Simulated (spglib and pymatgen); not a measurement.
**SnWO4: one structure**

```
CELL_PARAMETERS angstrom
      5.63196     0.00000     0.00000
      0.00000    12.07637     0.00000
      0.00000     0.00000     5.05096
ATOMIC_POSITIONS crystal
  Sn 0.25000 0.50000 0.21633
  Sn 0.75000 0.50000 0.78367
  Sn 0.25000 0.00000 0.28367
  Sn 0.75000 0.00000 0.71633
  W  0.63126 0.75000 0.25000
  W  0.36874 0.25000 0.75000
  W  0.86874 0.25000 0.25000
  W  0.13126 0.75000 0.75000
  O  0.59622 0.60379 0.10200
  O  0.40378 0.39621 0.89800
  O  0.90378 0.39621 0.10200
  O  0.09622 0.60379 0.89800
  O  0.59622 0.89621 0.39800
  O  0.40378 0.10379 0.60200
  O  0.90378 0.10379 0.39800
  O  0.09622 0.89621 0.60200
  O  0.36081 0.79542 0.00190
  O  0.63919 0.20458 0.99810
  O  0.13919 0.20458 0.00190
  O  0.86081 0.79542 0.99810
  O  0.36081 0.70458 0.49810
  O  0.63919 0.29542 0.50190
  O  0.13919 0.29542 0.49810
  O  0.86081 0.70458 0.50190
```

**Question.** Compute the reciprocal basis b1, b2, b3 (a_i·b_j = 2π δ_ij).

**Answer.** rows in 1/Å:
```
1.1156  0.0000  0.0000
0.0000  0.5203  0.0000
0.0000  0.0000  1.2440
```

Zone volume 0.7221 Å⁻³.

**Question.** Reduce the Γ-centred 8×4×9 Monkhorst–Pack mesh by symmetry and time reversal: how many points are left?

**Answer.** 75 of 288.

Structure: Materials Project mp-17700, relaxed with DFT. Analysis: spglib and pymatgen, 0.01 Å.
